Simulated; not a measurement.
# 1T-GeClBr bilayer (AB) in a perpendicular field, part 2 of 2

What dipole does a perpendicular field induce in the 1T-GeClBr bilayer (AB), and does the gap follow? A positive field points along +c.

Plane-wave DFT, PBE-D4, built-in PAW.

So far, gap along the path (eV): step 3 (atoms held, field 0) 2.32; step 4 (field 0.1 V/Å) 2.16; step 5 (field -0.1 V/Å) 2.47; step 6 (field 0.5 V/Å) 1.52.

**7. Single point, field -0.3 V/Å**

File input.yaml:

```yaml
crystal:
  lattice:
    - [3.9751102205, 0.0, 0.0]
    - [-1.9875551103, 3.4425464338, 0.0]
    - [0.0, 0.0, 27.3625994976]
  atoms:
    - { symbol: Br, position: [0.6666666667, 0.3333333333, 0.3289161178] }
    - { symbol: Ge, position: [0.0, 0.0, 0.3903671322] }
    - { symbol: Cl, position: [0.3333333333, 0.6666666667, 0.4439349575] }
    - { symbol: Br, position: [0.0, 0.0, 0.5560523883] }
    - { symbol: Ge, position: [0.3333333333, 0.6666666667, 0.6173583958] }
    - { symbol: Cl, position: [0.6666666667, 0.3333333333, 0.6710838822] }
kpoints:
  mp_grid: { grid: [18, 18, 1] }
  band_path:
    path: [[0, 0, 0], [0.5, 0, 0], [0.33333333, 0.33333333, 0], [0, 0, 0]]
    npoints: 16
hamiltonian:
  xc: pbe
  dispersion: d4
scf:
  occupations: { method: fermi_dirac, width: 0.02585 }
  convergence: { dr2_threshold: 1.0e-10 }
efield:
  axis: 3
  dipole_correction: true
  ramp_position: 0.97
  ramp_width: 0.06
  amplitude: -0.3
output:
  dos: { projected: true, e_range: [-6, 5] }
  bader: true
  write_potential: true
  write_density: true
  volumetric_format: npy
  elf: true
```

Run with:

```console
$ dft run input.yaml --threads 4 --pin off --max-ram 6144MiB --backend cpu --events-out ev --progress --plain --runs-dir out
```

It took 31 s on 4 threads of Intel Xeon Platinum 8259CL at 2.50GHz (Skylake/Cascade Lake), shared host; peak memory 0.99 GiB.

The dipole is -0.254 e·Å, -0.208 e·Å from its value without field, and the gap 2.420 eV.

**8. Response, atoms held**

This step: plane-wave DFT, PBE-D4, built-in PAW; response to a field along the normal, atoms held.

The dipoles give the slope, and the difference of two potentials shows where the field is screened.

This step gave:

| Property | Result |
| --- | --- |
| equivalent conductor thickness p/(ε₀AE) | 9.172 Å |
| distance between the outer atoms | 9.363 Å |

The dipole of the cell by applied field:

```csv
applied field (V/Å),dipole of the cell (e·Å)
-0.300,-0.254
-0.100,-0.116
0.000,-0.0463
0.100,0.0231
0.500,0.301
```

Local field over the applied field, running mean. From the potentials at -0.1 and 0.1 V/Å; running mean over 2.5 Å. Local field over applied field against z:

| z (Å) | local field over applied field |
| --- | --- |
| 4.5 | 0.999 |
| 5.0 | 0.998 |
| 5.5 | 0.993 |
| 6.0 | 0.978 |
| 6.5 | 0.936 |
| 7.0 | 0.845 |
| 7.5 | 0.700 |
| 8.0 | 0.531 |
| 8.5 | 0.360 |
| 9.0 | 0.216 |
| 9.5 | 0.129 |
| 10.0 | 0.0947 |
| 10.5 | 0.0892 |
| 11.0 | 0.108 |
| 11.5 | 0.154 |
| 12.0 | 0.237 |
| 12.5 | 0.351 |
| 13.0 | 0.450 |
| 13.5 | 0.490 |
| 14.0 | 0.464 |
| 14.5 | 0.378 |
| 15.0 | 0.258 |
| 15.5 | 0.158 |
| 16.0 | 0.106 |
| 16.5 | 0.0897 |
| 17.0 | 0.0979 |
| 17.5 | 0.131 |
| 18.0 | 0.201 |
| 18.5 | 0.322 |
| 19.0 | 0.482 |
| 19.5 | 0.649 |
| 20.0 | 0.799 |
| 20.5 | 0.911 |
| 21.0 | 0.968 |
| 21.5 | 0.990 |
| 22.0 | 0.997 |
| 22.5 | 0.999 |
| 23.0 | 1.000 |

Electrons, planar mean, per unit field. Induced electron density against z:

| z (Å) | induced electron density (e/Å³ per V/Å) |
| --- | --- |
| 4.5 | 2.3e-6 |
| 5.0 | 8.2e-6 |
| 5.5 | 2.9e-5 |
| 6.0 | 9.6e-5 |
| 6.5 | 3.0e-4 |
| 7.0 | 8.5e-4 |
| 7.5 | 0.00210 |
| 8.0 | 0.00347 |
| 8.5 | 0.00227 |
| 9.0 | 9.7e-4 |
| 9.5 | 3.0e-4 |
| 10.0 | -3.6e-4 |
| 10.5 | -2.5e-4 |
| 11.0 | 3.1e-4 |
| 11.5 | -4.1e-4 |
| 12.0 | -9.6e-4 |
| 12.5 | -0.00203 |
| 13.0 | -0.00264 |
| 13.5 | -5.2e-4 |
| 14.0 | 0.00208 |
| 14.5 | 0.00283 |
| 15.0 | 0.00137 |
| 15.5 | 5.8e-4 |
| 16.0 | -1.8e-4 |
| 16.5 | -3.6e-4 |
| 17.0 | 2.1e-4 |
| 17.5 | 1.3e-5 |
| 18.0 | -8.1e-4 |
| 18.5 | -0.00164 |
| 19.0 | -0.00302 |
| 19.5 | -0.00273 |
| 20.0 | -0.00124 |
| 20.5 | -4.4e-4 |
| 21.0 | -1.4e-4 |
| 21.5 | -4.0e-5 |
| 22.0 | -1.1e-5 |
| 22.5 | -2.9e-6 |
| 23.0 | -7.6e-7 |

The smaller of the gaps on the path and on the k-mesh, counted as 0 under 0.03 eV. The gap by applied field:

```csv
applied field (V/Å),gap (eV)
-0.300,2.42
-0.100,2.47
0.000,2.32
0.100,2.16
0.500,1.52
```

By hand: between -0.1 and 0.1 V/Å the dipole changes by 0.1387 e·Å, a slope of 0.6936 e·Å²/V. A perfect conductor of thickness t has p = ε₀AEt, so t = 180.95 × 0.6936 / 13.685 = 9.17 Å (e/ε₀ = 180.95 V·Å, A in Å²).

The induced dipole is that of a conductor 9.17 Å thick.

**9. The same run with other settings**

This step: plane-wave DFT, PBE-D4, built-in PAW.

A run with a changed input: it repeats the earlier run at 0.1 V/Å with efield.dipole_correction from true to false.

input.yaml: that of step 7 with these lines changed.

```diff
@@ -25,9 +25,7 @@
   axis: 3
-  dipole_correction: true
+  dipole_correction: false
   ramp_position: 0.97
   ramp_width: 0.06
-  amplitude: -0.3
+  amplitude: 0.1
 output:
-  dos: { projected: true, e_range: [-6, 5] }
-  bader: true
   write_potential: true
@@ -35,2 +33 @@
   volumetric_format: npy
-  elf: true
```

The job ended after 18 s (4 threads; peak memory 1 GiB).

| quantity | this run | earlier run | difference |
| --- | --- | --- | --- |
| dipole along the normal (e·Å) | 0.03468 | 0.02305 | 0.012 |
| gap along the path (eV) | 2.138 | 2.164 | -0.027 |
| smallest direct gap along the path (eV) | 2.449 | 2.471 | -0.022 |
| gap on the k-mesh (eV) | 2.145 | 2.171 | -0.027 |

With the dipole correction off, the periodic images add a field of their own to the typed one.

What moves beyond 0.01 in its unit (for the dipole 0.5 % and 5e-5 e·Å): dipole along the normal (+0.0116 e·Å), gap along the path (-0.0268 eV), gap on the k-mesh (-0.0266 eV) and smallest direct gap along the path (-0.0216 eV).

These numbers are not those of the isolated slab.

**10. Outcome**

| Item | Value |
| --- | --- |
| gap without field | 2.32 eV |
| ionisation energy, upper face | 7.02 eV |
| electron affinity, upper face | 4.70 eV |
| step between the vacuum levels | 0.613 eV |
| equivalent conductor thickness, atoms held | 9.17 Å |

The induced dipole equals that of a perfect conductor 9.17 Å thick, while the outer atoms lie 9.36 Å apart; an out-of-plane ε follows only once a thickness t is chosen, by 1 − 1/ε = 9.17 Å / t. The two faces differ: the vacuum level above lies 0.61 eV higher than the one below. The gap goes from 2.32 eV to 1.52 eV at 0.5 V/Å. With the field reversed the gap is 2.42 eV at -0.3 V/Å. Semilocal functionals give gaps that are too small, and excitons are not included. Spin-orbit coupling is left out.

[Logs are printed without paths, hosts, clocks, repeated set-up lines and the standing remarks that a program may print on its own settings, such as how far it seeks lower states.]

[Hosts, paths, dates, database ids (printed as entryN), source tags and the programs' standing remarks are cut or masked in the printed files.]

[Maps of the electrostatic potential energy from the program leave out the sawtooth potential of an applied field or a dipole correction, so their vacuum need not be flat; planar profiles and work functions include it.]
